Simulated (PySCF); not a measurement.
Gas-phase reaction: HfCl3OH + HO2 = HfCl2(OH)2 + ClO

Computed with PySCF and rigid-rotor harmonic-oscillator thermochemistry at 1 bar. † marks an energy on the PBE0/def2-TZVP geometry and frequencies. Open shells (unrestricted): HO2 (multiplicity 2), ClO (multiplicity 2, electronic degeneracy 4); the rest are closed-shell singlets. Spin-orbit splitting is ignored; it lowers the true energy and changes the entropy of ClO. B3LYP is the form with VWN-RPA correlation. Hf: scalar-relativistic def2 core potential, no spin-orbit coupling. HfCl3OH, HfCl2(OH)2: computed as isolated molecules; such fragments, hydroxides, amides, oligomers or adducts are transient or little studied in the gas. The harmonic model lacks anharmonicity and excited electronic states, which grow with temperature; levels with a mode under 35 cm⁻¹ are left out. Soft modes under 120 cm⁻¹ make the harmonic entropy rough for HfCl3OH, HfCl2(OH)2.

ΔH° and ΔS° at 298 K: B3LYP/def2-TZVP† -34 kJ, 7 J/K; BLYP/def2-TZVP† -37 kJ, 7 J/K; M06-2X/def2-TZVP† -31 kJ, 7 J/K.

Q: With the heat capacities included, give log10 K (1 bar) at 500, 800, 1600, 1800, 2500 K from B3LYP/def2-TZVP†, BLYP/def2-TZVP†, M06-2X/def2-TZVP†.

A: 
| T (K) | B3LYP/def2-TZVP† | BLYP/def2-TZVP† | M06-2X/def2-TZVP† |
|---|---|---|---|
| 500 | 4.0 | 4.3 | 3.7 |
| 800 | 2.8 | 3.0 | 2.6 |
| 1600 | 1.9 | 2.0 | 1.8 |
| 1800 | 1.8 | 1.9 | 1.7 |
| 2500 | 1.6 | 1.7 | 1.5 |
